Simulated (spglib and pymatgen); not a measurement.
Simulated powder pattern, Co Kα, λ = 1.79026 Å (kinematic, ideal powder, no thermal factors, no anomalous dispersion; the 14 strongest lines at most, above 1 %, up to 2θ = 90°):

```tsv
2θ (°)	I/Imax (%)
30.45	100
31.41	16
37.13	19
49.40	37
53.51	16
55.32	20
62.83	28
63.38	10
77.80	7.4
79.09	5.1
80.58	15
87.06	6.4
87.55	5.0
89.51	6.5
```

Which structure gives this pattern?
A. Tl2CoF4, I4/mmm (No. 139), a = b = 4.1879 Å, c = 14.0496 Å, α = β = γ = 90.00°
B. TlBiF4, P4/mmm (No. 123), a = b = 3.9766 Å, c = 6.6144 Å, α = β = γ = 90.00°
C. Rb3BiF6, Fm-3m (No. 225), a = b = c = 9.7151 Å, α = β = γ = 90.00°
D. TlGaF6, R-3, hexagonal axes (No. 148), a = b = 5.0968 Å, c = 14.1895 Å, α = β = 90.00°, γ = 120.00°

B, TlBiF4, P4/mmm (No. 123), a = b = 3.9766 Å, c = 6.6144 Å, α = β = γ = 90.00°

Other candidates: Rb3BiF6, DFT-relaxed, Materials Project mp-1113922; TlGaF6, DFT-relaxed, Materials Project mp-1216587; Tl2CoF4, DFT-relaxed, Materials Project mp-1206757.

Structure: Materials Project mp-1216550, relaxed with DFT. Worked out with spglib and pymatgen to 0.01 Å.
